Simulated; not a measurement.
Cl$_{3}$Gd (SMILES [Cl][Gd]([Cl])[Cl]), multiplicity 8, geometry from GFN2-xTB (such geometries of metal compounds can be far from the true shape) (core potentials on Gd); PBE/def2-SVP run with an electronic-structure code.

The input:
Input for the program:
```yaml
crystal:
  periodic: [false, false, false]
  atoms:
    - {symbol: Gd, position_ang: [0.28229542, -0.04901644, -0.05476300]}
    - {symbol: Cl, position_ang: [2.69267389, -0.56285466, -0.58782680]}
    - {symbol: Cl, position_ang: [-1.79896448, -0.35027554, 1.45095180]}
    - {symbol: Cl, position_ang: [-1.95646863, 1.09766270, -0.65695841]}
basis:
  gaussian:
    orbitals: def2-SVP
hamiltonian:
  xc: pbe
magnetization: {spin_polarized: true, initial_magnetization: 7}
```

What the program printed (banner, timings and long lists left out):

```
Functional definition: PBE
basis functions trapped inside cores are left out: 1
1294 factors; their error is unknown
mean field evaluation 1: about -58370.4362 eV, gradient 4.9e1 eV
mean field evaluation 2: about -57138.0582 eV, gradient 7.5e2 eV
mean field evaluation 4: about -57828.9938 eV, gradient 5.5e2 eV
mean field evaluation 8: about -58378.7972 eV, gradient 1.2e-1 eV
mean field evaluation 16: about -58378.7975 eV, gradient 8.4e-5 eV
mean field evaluation 32: about -58377.1505 eV, gradient 1.1e0 eV
mean field evaluation 64: about -58370.1141 eV, gradient 5.6e1 eV
mean field evaluation 96: about -58364.6885 eV, gradient 7.0e1 eV
mean field evaluation 128: about -58360.8125 eV, gradient 2.3e1 eV
mean field -58378.79754161 eV, -2145.3812390838 hartree, gradient 2.7e-6 eV, S^2 15.761876; 6 other end points of the search recorded, 0 dependent functions left out
reference -58378.79760746 eV, -2145.3812415038 hartree; 47, 40 occupied and 84, 91 virtual orbitals, 1294 factors
Total energy: -58378.79760746 eV, -2145.3812415038 hartree
```
